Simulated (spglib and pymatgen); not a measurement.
# LiEu2Ge3 structure problem

This cell was written in a non-standard basis with a shifted origin.

```xyz
24
Lattice="-10.9599 0.0000 4.4826 0.0000 -11.6193 -4.4826 0.0000 0.0000 4.4826" Properties=species:S:1:pos:R:3 pbc="T T T"
Eu    -2.6190    -1.1119     3.3805
Eu    -8.0989   -10.3908     1.1392
Eu    -0.1130    -7.8357     1.1392
Eu    -6.9944    -6.9215     1.1392
Eu    -4.0204    -9.4766     1.1392
Eu    -5.5929    -3.6669     3.3805
Eu    -9.5003    -2.0261     3.3805
Eu    -1.5144    -4.5811    -1.1021
Ge    -8.7625    -8.1436     3.3805
Ge   -10.2249   -10.2923     3.3805
Ge    -4.7450    -1.2104     5.6218
Ge   -10.3483    -4.4826     5.6218
Ge    -1.7471    -9.8533    -1.1021
Ge    -3.2826    -3.3590     1.1392
Ge    -6.3307    -9.1687     3.3805
Ge    -7.8662    -4.0436     5.6218
Ge    -2.3863    -7.4590    -1.1021
Ge    -7.2270    -1.6494     5.6218
Ge    -0.8508    -2.3340     1.1392
Ge    -4.8684    -7.0200     3.3805
Li    -6.0021    -0.3156     3.3805
Li    -0.5221   -11.1871    -3.3434
Li    -9.0912    -5.3774     3.3805
Li    -3.6113    -6.1252     1.1392
```

### Question
Determine the space group and list the independent atoms.

### Answer
Orthorhombic, point group mmm, Pearson symbol oP24; the primitive cell holds 24 atoms. Sites, in one of the equivalent choices of origin:

Space group Pnnm (No. 58); a = 10.9599 Å, b = 11.6193 Å, c = 4.4826 Å, α = 90.00°, β = 90.00°, γ = 90.00°

| atom | site | symmetry | x | y | z |
|---|---|---|---|---|---|
| Li | 4g | ..m | 0.1409 | 0.2178 | 0.5000 |
| Eu | 4g | ..m | 0.0504 | 0.6493 | 0.0000 |
| Eu | 4g | ..m | 0.3217 | 0.4294 | 0.0000 |
| Ge | 4g | ..m | 0.2556 | 0.1408 | 0.0000 |
| Ge | 4g | ..m | 0.6109 | 0.0441 | 0.0000 |
| Ge | 4g | ..m | 0.0292 | 0.1030 | 0.0000 |

Coordinates from mp-637249 of the Materials Project (computed, not measured). By spglib and pymatgen, symprec 0.01 Å.
